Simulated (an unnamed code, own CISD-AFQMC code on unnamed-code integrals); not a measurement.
Series X–O+ and X–S+, computed as singlets and as triplets. All species are isolated molecules in the gas phase. Strings in code marks are SMILES.

Quantity: adiabatic spin-state energy, in kJ/mol. The DFT solution of `N[S+]` and `[S+]S` is unstable or spin-contaminated; the geometry comes from it. HF references are unrestricted for open shells and restricted for singlets. The restricted reference of `[O+]S`, `N[S+]` and `[S+]S` is unstable towards unrestricted orbitals. AFQMC values (own CISD-AFQMC code on the unnamed code integrals) carry a statistical error of up to ±1.42 kJ/mol (one standard error) and the bias of the phaseless constraint.

Level 1: composite: frozen-core CCSD(T) with HF/cc-pVQZ and the correlation energy extrapolated as X^-3 from cc-pVTZ and cc-pVQZ, plus phaseless AFQMC minus CCSD(T) in cc-pVDZ // B3LYP-D3(BJ)/def2-TZVP (unnamed code)
Level 2: frozen-core CCSDT(Q)/cc-pVDZ // B3LYP-D3(BJ)/def2-TZVP (unnamed code)
Level 3: CAM-B3LYP/cc-pVTZ // B3LYP-D3(BJ)/def2-TZVP (unnamed code)
Level 4: PBE/cc-pVTZ // B3LYP-D3(BJ)/def2-TZVP (unnamed code)

```tsv
species	level 1	level 2	level 3	level 4
`N[S+]`: multiplicity 3 minus multiplicity 1	60.2	56.3	32.68	40.85
`[S+]S`: multiplicity 3 minus multiplicity 1	35.60	18.11	5.44	13.73
`[O+]S`: multiplicity 3 minus multiplicity 1	115.3	87.1	75.4	79.2
```
